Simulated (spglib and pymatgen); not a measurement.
Input:

```yaml
crystal:
  lattice:
    - [-2.87819, 2.87819, 5.80358]
    - [2.87819, -2.87819, 5.80358]
    - [2.87819, 2.87819, -5.80358]
  atoms:
    - { symbol: Li, position: [0.00000, 0.00000, 0.00000] }
    - { symbol: Li, position: [0.75000, 0.25000, 0.50000] }
    - { symbol: Gd, position: [0.50000, 0.50000, 0.00000] }
    - { symbol: Gd, position: [0.25000, 0.75000, 0.50000] }
    - { symbol: Se, position: [0.74888, 0.74888, 0.00000] }
    - { symbol: Se, position: [0.49888, 0.99888, 0.50000] }
    - { symbol: Se, position: [0.00112, 0.50112, 0.50000] }
    - { symbol: Se, position: [0.25112, 0.25112, 0.00000] }
```

### Question
What is the symmetry of this crystal? Give space group, standard cell and sites.

### Answer
Tetragonal, point group 4/mmm, Pearson symbol tI16; the primitive cell holds 8 atoms. Sites, in one of the equivalent choices of origin:

Space group I4₁/amd, origin choice 1 (No. 141); a = b = 5.756 Å, c = 11.607 Å, α = β = γ = 90.00°

```csv
atom,site,symmetry,x,y,z
Li,4a,-4m2,0.0000,0.0000,0.0000
Gd,4b,-4m2,0.0000,0.0000,0.5000
Se,8e,2mm.,0.0000,0.0000,0.2511
```

The structure is the DFT-relaxed one (GGA, GGA+U or r2SCAN) of Materials Project entry mp-37680. By spglib and pymatgen, symprec 0.01 Å.
